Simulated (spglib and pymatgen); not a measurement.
## AgPPd5: one structure

Input:

```
CELL_PARAMETERS angstrom
      3.96877     0.00000     0.00000
      0.00000     3.96877     0.00000
      0.00000     0.00000     7.00523
ATOMIC_POSITIONS crystal
  Ag 0.50000 0.50000 0.00000
  P  0.00000 0.00000 0.50000
  Pd 0.00000 0.00000 0.00000
  Pd 0.50000 0.00000 0.69953
  Pd 0.50000 0.00000 0.30047
  Pd 0.00000 0.50000 0.69953
  Pd 0.00000 0.50000 0.30047
```

Task: Determine the space group and list the independent atoms.

Result: Tetragonal, point group 4/mmm, Pearson symbol tP7; the primitive cell holds 7 atoms. Sites, in one of the equivalent choices of origin:

Space group P4/mmm (No. 123); a = b = 3.969 Å, c = 7.005 Å, α = β = γ = 90.00°

| atom | site | symmetry | x | y | z |
|---|---|---|---|---|---|
| Ag | 1c | 4/mmm | 0.5000 | 0.5000 | 0.0000 |
| P | 1b | 4/mmm | 0.0000 | 0.0000 | 0.5000 |
| Pd | 1a | 4/mmm | 0.0000 | 0.0000 | 0.0000 |
| Pd | 4i | 2mm. | 0.0000 | 0.5000 | 0.3005 |

Structure: Materials Project mp-1078079, relaxed with DFT. Worked out with spglib and pymatgen to 0.01 Å.
